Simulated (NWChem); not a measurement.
System meant: C$_{2}$H$_{5}$FOSi; SMILES O=C[C@H](F)[SiH3]

Input file for NWChem:

```
start job
memory heap 200 mb stack 900 mb global 1100 mb
geometry units angstroms noautoz
  O      0.807620     1.986511     0.090859
  C     -0.204212     1.368351     0.281342
  C     -0.508155     0.041088    -0.357793
  F     -1.734753    -0.413122     0.081058
  Si     0.835339    -1.280719     0.023188
  H     -1.015702     1.723605     0.970158
  H     -0.547675     0.191732    -1.453897
  H      0.365732    -2.573148    -0.551251
  H      0.979771    -1.400628     1.502144
  H      2.121897    -0.864693    -0.600134
end
basis spherical
  * library def2-svp
end
dft
  xc b3lyp
  iterations 4
  mulliken
end
task dft energy
```

End of the output:

```
    Atom       Charge   Shell Charges
 -----------   ------   -------------------------------------------------------
    1 O    8     8.13   1.97  0.93  0.64  2.69  1.86  0.03
    2 C    6     5.91   1.96  0.63  0.32  1.79  1.00  0.20
    3 C    6     6.08   1.96  0.64  0.33  1.87  1.14  0.14
    4 F    9     9.13   1.98  1.02  0.75  3.22  2.15  0.01
    5 Si  14    13.53   2.00  1.93  0.68  0.34  5.82  1.32  1.19  0.26
    6 H    1     1.00   0.65  0.29  0.06
    7 H    1     0.96   0.63  0.25  0.07
    8 H    1     1.09   0.64  0.42  0.02
    9 H    1     1.09   0.65  0.42  0.02
   10 H    1     1.08   0.64  0.42  0.02

 center of mass
 --------------
 x =  -0.07431798 y =   0.05168870 z =   0.00415670

 moments of inertia (a.u.)
 ------------------
         556.493746575962          -0.000000000000          -0.000000000000
          -0.000000000000         378.317677423270          -0.000000000000
          -0.000000000000          -0.000000000000         875.190823645975

     Multipole analysis of the density
     ---------------------------------

     L   x y z        total         alpha         beta         nuclear
     -   - - -        -----         -----         ----         -------
     0   0 0 0     -0.000000    -24.000000    -24.000000     48.000000

     1   1 0 0     -0.156756     -0.078378     -0.078378     -0.000000
     1   0 1 0     -0.443165     -0.221583     -0.221583      0.000000
     1   0 0 1     -0.156668     -0.078334     -0.078334      0.000000

     2   2 0 0    -30.208298   -105.757539   -105.757539    181.306780
     2   1 1 0     -3.702461      4.147857      4.147857    -11.998175
     2   1 0 1      0.495954      0.064793      0.064793      0.366368
     2   0 2 0    -30.215137   -157.802436   -157.802436    285.389735
     2   0 1 1      0.370436     -0.734767     -0.734767      1.839969
     2   0 0 2    -26.369417    -25.830200    -25.830200     25.290983

 ------------------------------------------------------------------------
 dft energy failed                                                                                  0
 ------------------------------------------------------------------------
 ------------------------------------------------------------------------
  current input line :
    23: task dft energy
 ------------------------------------------------------------------------
 ------------------------------------------------------------------------
 This type of error is most commonly associated with calculations not reaching convergence criteria
 ------------------------------------------------------------------------
 For more information see the NWChem manual at https://nwchemgit.github.io

0:dft energy failed:Received an Error in Communication
```

### Question
What is wrong, and how is it mended?

### Answer
The run did not converge; its last values are not results. Cause: the SCF was allowed too few iterations. This input runs:
```
start job
memory heap 200 mb stack 900 mb global 1100 mb
geometry units angstroms noautoz
  O      0.807620     1.986511     0.090859
  C     -0.204212     1.368351     0.281342
  C     -0.508155     0.041088    -0.357793
  F     -1.734753    -0.413122     0.081058
  Si     0.835339    -1.280719     0.023188
  H     -1.015702     1.723605     0.970158
  H     -0.547675     0.191732    -1.453897
  H      0.365732    -2.573148    -0.551251
  H      0.979771    -1.400628     1.502144
  H      2.121897    -0.864693    -0.600134
end
basis spherical
  * library def2-svp
end
dft
  xc b3lyp
  iterations 150
  mulliken
end
task dft energy
```
It converges to -543.48106 Ha (B3LYP/def2-SVP).
